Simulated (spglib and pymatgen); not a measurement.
**Co₂₁(B₃Mo)₂: a form to analyse**

This cell was written in a non-standard basis with a shifted origin.

```yaml
crystal:
  lattice:
    - [2.13346, 7.02683, 0.46379]
    - [-5.27889, -10.30640, 5.32358]
    - [6.15321, 5.41376, 6.41212]
  atoms:
    - { symbol: B, position: [0.70729, 0.72556, 0.90822] }
    - { symbol: B, position: [0.05807, 0.17582, 0.45796] }
    - { symbol: B, position: [0.15755, 0.72556, 0.45796] }
    - { symbol: B, position: [0.15755, 0.72556, 0.90822] }
    - { symbol: B, position: [0.25703, 0.27530, 0.90822] }
    - { symbol: B, position: [0.60781, 0.72556, 0.45796] }
    - { symbol: Co, position: [0.15755, 0.72556, 0.18309] }
    - { symbol: Co, position: [0.84251, 0.06804, 0.84061] }
    - { symbol: Co, position: [0.81507, 0.72556, 0.52557] }
    - { symbol: Co, position: [0.86561, 0.96158, 0.32906] }
    - { symbol: Co, position: [0.50003, 0.06804, 0.18309] }
    - { symbol: Co, position: [0.47259, 0.38308, 0.18309] }
    - { symbol: Co, position: [0.50003, 0.72556, 0.84061] }
    - { symbol: Co, position: [0.50003, 0.72556, 0.18309] }
    - { symbol: Co, position: [0.84251, 0.06804, 0.18309] }
    - { symbol: Co, position: [0.13011, 0.38308, 0.52557] }
    - { symbol: Co, position: [0.92153, 0.48954, 0.56508] }
    - { symbol: Co, position: [0.81507, 0.72556, 0.18309] }
    - { symbol: Co, position: [0.18499, 0.06804, 0.84061] }
    - { symbol: Co, position: [0.44949, 0.48954, 0.03712] }
    - { symbol: Co, position: [0.47259, 0.38308, 0.52557] }
    - { symbol: Co, position: [0.44949, 0.48954, 0.80110] }
    - { symbol: Co, position: [0.81507, 0.38308, 0.18309] }
    - { symbol: Co, position: [0.86561, 0.96158, 0.56508] }
    - { symbol: Co, position: [0.92153, 0.48954, 0.80110] }
    - { symbol: Co, position: [0.39357, 0.96158, 0.56508] }
    - { symbol: Co, position: [0.39357, 0.96158, 0.80110] }
    - { symbol: Mo, position: [0.65755, 0.22556, 0.93309] }
    - { symbol: Mo, position: [0.65755, 0.22556, 0.43309] }
```

**Question.** Determine the space group and list the independent atoms.

**Answer.** Cubic, point group m-3m, Pearson symbol cF116; the primitive cell holds 29 atoms. Sites, in one of the equivalent choices of origin:

Space group Fm-3m (No. 225); a = 10.406 Å, b = 10.406 Å, c = 10.406 Å, α = 90.00°, β = 90.00°, γ = 90.00°

| atom | site | symmetry | x | y | z |
|---|---|---|---|---|---|
| Co | 4a | m-3m | 0.0000 | 0.0000 | 0.0000 |
| Co | 32f | .3m | 0.3820 | 0.3820 | 0.3820 |
| Co | 48h | m.m2 | 0.0000 | 0.1712 | 0.1712 |
| B | 24e | 4m.m | 0.0000 | 0.0000 | 0.2749 |
| Mo | 8c | -43m | 0.2500 | 0.2500 | 0.2500 |

The structure is the DFT-relaxed one (GGA, GGA+U or r2SCAN) of Materials Project entry mp-542728. By spglib and pymatgen, symprec 0.01 Å.
